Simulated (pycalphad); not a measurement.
An equivalent pycalphad script:

```python
from pycalphad import Database, equilibrium, calculate, variables as v
import numpy as np
db = Database('COST507.tdb')
comps = ['AL', 'ZN', 'VA']
phases = ['FCC_A1', 'HCP_ZN', 'LIQUID']
eq = equilibrium(db, comps, phases, {v.X('ZN'): 0.0203, v.T: np.arange(1100, 349, -20), v.P: 101325, v.N: 1}, output=['HM', 'SM'])
```

Source of the numbers: pycalphad with the COST 507 light-alloy database (1999); pressure 1 atm. These are 1990s assessments: newer ones move some temperatures and phases. Phase fractions are per mole of atoms. Diffusion is slow at the low end, where real alloys seldom reach equilibrium.

Results at three of the temperatures:

```
T = 960.00 K, P = 101325 Pa, N = 1 mol of atoms
G = -40720 J/mol, H = 29826 J/mol, S = 73.49 J/(mol K)  (SER reference)
chemical potentials (J/mol): Al -39916, Zn -79529
phase             fraction      x(Al)      x(Zn)
LIQUID              1.0000     0.9797     0.0203
```

```
T = 940.00 K, P = 101325 Pa, N = 1 mol of atoms
G = -39257 J/mol, H = 29191 J/mol, S = 72.82 J/(mol K)  (SER reference)
chemical potentials (J/mol): Al -38473, Zn -77117
phase             fraction      x(Al)      x(Zn)
LIQUID              1.0000     0.9797     0.0203
```

```
T = 720.00 K, P = 101325 Pa, N = 1 mol of atoms
G = -26452 J/mol, H = 11685 J/mol, S = 52.97 J/(mol K)  (SER reference)
chemical potentials (J/mol): Al -26017, Zn -47442
phase             fraction      x(Al)      x(Zn)
FCC_A1              1.0000     0.9797     0.0203
```

Changes of the phase set, refined by bisection:

```tsv
T (°C)	phases above	phases below
652.4	liquid	fcc + liquid
641.5	fcc + liquid	fcc
108.2	fcc	fcc + hcp (Zn)
```

FCC_A1 is fcc.
